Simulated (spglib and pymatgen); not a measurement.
# ZrSnTe: one structure

A powder of ZrSnTe is tetragonal.

Simulated powder pattern, Co Kα, λ = 1.79026 Å (kinematic, ideal powder, no thermal factors, no anomalous dispersion; the 18 strongest lines at most, above 1 %, up to 2θ = 90°):

```csv
2θ (°),I/Imax (%)
34.77,31
35.59,31
36.00,11
37.97,100
43.45,60
44.14,48
51.82,49
61.52,12
63.92,11
64.45,22
67.32,9.8
70.38,25
76.33,16
84.31,7.5
86.46,11
87.17,10
88.59,19
89.79,9.7
```

Q: What lattice and cell parameters give these lines?

A: Centring P, a = 4.0971 Å, b = 4.0971 Å, c = 8.7858 Å, α = 90.00°, β = 90.00°, γ = 90.00°. Lines: 34.77° (102), 35.59° (003), 36.00° (110), 37.97° (111), 43.45° (112), 44.14° (103), 51.82° (200), 61.52° (114), 63.92° (212), 64.45° (203), 67.32° (105), 70.38° (213), 76.33° (220), 84.31° (205), 86.46° (116), 87.17° (223), 88.59° (311), 89.79° (215). The structure behind the pattern has space group P4/nmm, origin choice 1 (No. 129); the lines alone need not fix it.

Coordinates from mp-9289 of the Materials Project (computed, not measured). (spglib and pymatgen; tolerance 0.01 Å.)
